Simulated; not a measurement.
## A series of runs on Y₃Tc (P1, 4 atoms in the cell)

```
CELL_PARAMETERS angstrom
     -2.36675     2.36675     5.27181
      2.36675    -2.36675     5.27181
      2.36675     2.36675    -5.27181
ATOMIC_POSITIONS crystal
  Y  0.49714 0.49536 0.99498
  Y  0.75095 0.25122 0.49874
  Y  0.25424 0.75421 0.50884
  Tc 0.99767 0.99920 0.99743
```

Base run A: PBE, self-consistent single point.

Its settings: kpoints.mp_grid.grid = 5 5 7; kpoints.mp_grid.shift = 0.5 0.5 0.5; hamiltonian.xc = pbe; hamiltonian.pseudopotentials = {kind: paw} (the program's default PAW files); scf.occupations.method = gaussian; scf.occupations.width = 0.05 eV.

The starting cell was generated: these elements placed on a structure prototype, without a prior relaxation; it need not be a known phase or ordering of this composition. Its atoms were displaced at random. Spin polarisation is off. In the base run, with a pressure of about -8 GPa the cell is away from its equilibrium volume at this level. The program's pressure includes its estimate of the finite-basis (Pulay) stress.

A dash stands where there is no value to compare (another energy zero or no entropy term, no result, no spin, no clean gap, or a mesh too coarse for one). 

Runs:
- B: hamiltonian.dispersion: default → d3bj [PBE-D3BJ]
- C: hamiltonian.dispersion: default → d3bjatm [PBE-D3BJ-ATM]
- D: hamiltonian.xc: pbe → revpbe; hamiltonian.dispersion: default → d3bjatm [revPBE-D3BJ-ATM]
- E: hamiltonian.dispersion: default → d4 [PBE-D4]

| run | pressure (GPa) | largest force (eV/Å) | dispersion energy (eV/atom) |
|---|---|---|---|
| A | -7.75 | 0.176 | – |
| B | -9.71 | 0.176 | -0.355 |
| C | -9.46 | 0.176 | -0.331 |
| D | -9.82 | 0.179 | -0.608 |
| E | -9.18 | 0.176 | -0.272 |

Run B against A: The pressure goes from -7.75 to -9.71 GPa and the largest force stays at 0.176 eV/Å.

Run E against A: The pressure goes from -7.75 to -9.18 GPa and the largest force stays at 0.176 eV/Å.

Left out of this page: 1 run of the series unsound by tests on forces, stress, charge or solver warnings.

Keys are those of the program.
